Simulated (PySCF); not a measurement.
Gas-phase reaction: 2 (H2SiO)3 ⇌ 2 c-Si3H6 + 3 O2

Energies from PySCF (xtb for GFN2), thermal terms from the rigid-rotor harmonic-oscillator model, ideal gas at 1 bar. † marks an energy on the PBE0/def2-TZVP geometry and frequencies; other levels use their own. MP2 and CCSD(T) freeze the core. Open shells (unrestricted): O2 (multiplicity 3); the rest are closed-shell singlets. GFN2 has no spin-polarisation term. (H2SiO)3, c-Si3H6: computed as isolated molecules; such fragments, hydroxides, amides, oligomers or adducts are transient or little studied in the gas. MP2 isn't extrapolated to the basis-set limit; its ΔH°(298 K) is 2705.2 kJ in def2-SVP and 2998.9 kJ in def2-TZVPP. CCSD(T) isn't extrapolated to the basis-set limit. The harmonic model lacks anharmonicity and excited electronic states, which grow with temperature; levels with a mode under 35 cm⁻¹ are left out. Soft modes under 120 cm⁻¹ make the harmonic entropy rough for (H2SiO)3.

```tsv
level	ΔE electronic, kJ	ΔH°(298 K), kJ	ΔS°(298 K), J/K	ΔG°(2000 K), kJ
CCSD(T)/def2-SVP†	2637	2587	527	1525
GFN2-xTB	4172	4123	541	3047
MP2/def2-TZVPP†	3050	2999	527	1937
r2SCAN/def2-TZVP†	2767	2717	527	1655
ωB97M-V/def2-TZVP†	2923	2872	527	1810
ωB97X-V/def2-TZVP†	2831	2780	527	1718
```
ΔH° is lowest at CCSD(T)/def2-SVP† and highest at GFN2-xTB. No reference value is set beside these.
